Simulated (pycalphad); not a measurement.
**Effect of Y content in Cu-Y**

CALPHAD calculation (pycalphad, COST 507 light-alloy database (1999)), 1 atm. These are 1990s assessments: newer ones move some temperatures and phases. Phase fractions are per mole of atoms.

One of these alloys has its liquidus at 1243 K, its solidus at 1184 K, and holds CU4Y 0.84, CU6Y 0.16 at 800 K. Which?
(A) Cu-24.95Y (wt.%)
(B) Cu-12.94Y (wt.%)
(C) Cu-46.59Y (wt.%)
(D) Cu-65.52Y (wt.%)

A, Cu-24.95Y (wt.%). The others: Cu-12.94Y (wt.%), liquidus 1155, solidus 1153; Cu-46.59Y (wt.%), liquidus 1127, solidus 1113; Cu-65.52Y (wt.%), liquidus 1175, solidus 1070

Database names, with the compositions (at.%) that they take in these runs: CU6Y: Cu 84-87 Y 13-16; CU4Y: Cu 80 Y 20.
